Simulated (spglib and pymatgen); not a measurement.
```yaml
crystal:
  lattice:
    - [4.87626, 0.00000, 0.00000]
    - [0.00000, 6.25789, 0.00000]
    - [-2.23616, 0.00000, 7.53098]
  atoms:
    - { symbol: Cs, position: [0.26300, 0.21937, 0.73476] }
    - { symbol: Cs, position: [0.73700, 0.71937, 0.26524] }
    - { symbol: H, position: [0.03644, 0.98380, 0.02436] }
    - { symbol: H, position: [0.96356, 0.48380, 0.97564] }
    - { symbol: H, position: [0.68019, 0.22357, 0.35464] }
    - { symbol: H, position: [0.31981, 0.72357, 0.64536] }
    - { symbol: P, position: [0.20783, 0.23024, 0.23814] }
    - { symbol: P, position: [0.79217, 0.73024, 0.76186] }
    - { symbol: O, position: [0.21345, 0.01928, 0.13000] }
    - { symbol: O, position: [0.78655, 0.51928, 0.87000] }
    - { symbol: O, position: [0.20674, 0.42364, 0.12245] }
    - { symbol: O, position: [0.79326, 0.92364, 0.87755] }
    - { symbol: O, position: [0.02768, 0.72373, 0.67409] }
    - { symbol: O, position: [0.97232, 0.22373, 0.32591] }
    - { symbol: O, position: [0.49685, 0.21988, 0.39049] }
    - { symbol: O, position: [0.50315, 0.71988, 0.60951] }
```

Task: Give the reciprocal lattice vectors (with 2π) and the volume of the Brillouin zone.

Result: rows in 1/Å:
```
1.2885  0.0000  0.3826
0.0000  1.0040  0.0000
0.0000  0.0000  0.8343
```

Zone volume 1.079 Å⁻³.

Task: How many irreducible k-points remain of a Γ-centred 9×7×6 mesh, with time reversal?

Result: 112 of 378.

The structure is the DFT-relaxed one (GGA, GGA+U or r2SCAN) of Materials Project entry mp-1188121. Worked out with spglib and pymatgen to 0.01 Å.
